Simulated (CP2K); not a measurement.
Worked example: self-consistent single point of Li₂Se (Fm-3m, 3 atoms in the cell) in CP2K.

Method: CP2K 2026.2 with PBEsol, GPW, DZVP-MOLOPT-SR-GTH basis, GTH-PBE potentials (GTH_POTENTIALS).

```yaml
crystal:
  lattice:
    - [4.20876, 0.00000, 0.00000]
    - [2.10438, 3.64490, 0.00000]
    - [2.10438, 1.21497, 3.43644]
  atoms:
    - { symbol: Li, position: [0.75000, 0.75000, 0.75000] }
    - { symbol: Li, position: [0.25000, 0.25000, 0.25000] }
    - { symbol: Se, position: [0.00000, 0.00000, 0.00000] }
```

Reference input (self-consistent single point, DFT PBE, GPW, DZVP-MOLOPT-SR-GTH basis, GTH-PBE potentials (GTH_POTENTIALS)): CUTOFF = 400 Ry; REL_CUTOFF = 40 Ry; SMEAR/METHOD = FERMI_DIRAC; ELECTRONIC_TEMPERATURE = 116.05 K; KPOINTS/SCHEME = MONKHORST-PACK 7 7 7; XC_FUNCTIONAL = PBE; Li/BASIS_SET = DZVP-MOLOPT-SR-GTH-q3; Li/POTENTIAL = GTH-PBE-q3; Se/BASIS_SET = DZVP-MOLOPT-SR-GTH-q6; Se/POTENTIAL = GTH-PBE-q6; METHOD = GPW; EPS_DEFAULT = 1e-10. This run's input differs from it in these lines:

```diff
@@ -42,3 +42,6 @@
     &XC
-      &XC_FUNCTIONAL PBE
+      &XC_FUNCTIONAL
+        &PBE
+          PARAMETRIZATION PBESOL
+        &END PBE
       &END XC_FUNCTIONAL
```

Log, with long lists cut:

```
 SCF WAVEFUNCTION OPTIMIZATION

  Step     Update method      Time    Convergence         Total energy    Change
     1 NoMix/Diag. 0.20E+00      -     0.79924162       -24.5148594990 -2.45E+01
     2 Broy./Diag. 0.20E+00      -     0.03459835       -24.1670230794  3.48E-01
     3 Broy./Diag. 0.20E+00      -     0.07798222       -24.2907946479 -1.24E-01
     4 Broy./Diag. 0.20E+00      -     0.00686054       -24.3870643312 -9.63E-02
     5 Broy./Diag. 0.20E+00      -     0.00257944       -24.3681943065  1.89E-02
     6 Broy./Diag. 0.20E+00      -     0.00031099       -24.3673980017  7.96E-04
     7 Broy./Diag. 0.20E+00      -     0.00036130       -24.3691178075 -1.72E-03
     8 Broy./Diag. 0.20E+00      -     0.00002202       -24.3689478311  1.70E-04
     9 Broy./Diag. 0.20E+00      -     0.00004061       -24.3688990569  4.88E-05
    10 Broy./Diag. 0.20E+00      -     0.00000084       -24.3689061365 -7.08E-06
  *** SCF run converged in    10 steps ***

  Overlap energy of the core charge distribution:               0.00000000000169
  Self energy of the core charge distribution:                -32.60683916680415
  Core Hamiltonian energy:                                      5.19848854096709
  Hartree energy:                                               8.72458188025857
  Exchange-correlation energy:                                 -5.68513739089263
  Electronic entropic energy:                                  -0.00000000000000
  Fermi energy:                                                 0.10133167201907

  Total energy:                                               -24.36890613646943
  Total energy (extrapolated to T->0):                        -24.36890613646943

                     Mulliken Population Analysis

   [... lines left out ...]

 STRESS| Analytical stress tensor [bar]
 STRESS|                        x                   y                   z
 STRESS|      x        6.71854692782E+03   6.55642852571E+00   4.63609536922E+00
 STRESS|      y        6.55642852571E+00   6.71078222432E+03   2.64995563222E+00
 STRESS|      z        4.63609536922E+00   2.64995563222E+00   6.70890332960E+03
 STRESS| 1/3 Trace                                             6.71274416058E+03
```

The run converged in 10 iterations. Against the reference run the pressure goes from 1.42 to 0.67 GPa and the gap on the mesh goes from 3.452 to 3.302 eV.

The starting cell comes from a database of computed structures (which also holds hypothetical and non-ambient phases and stackings), without a prior relaxation at this level. Values carry the incompleteness of an atom-centred basis. The potentials were made for another functional than the one used.
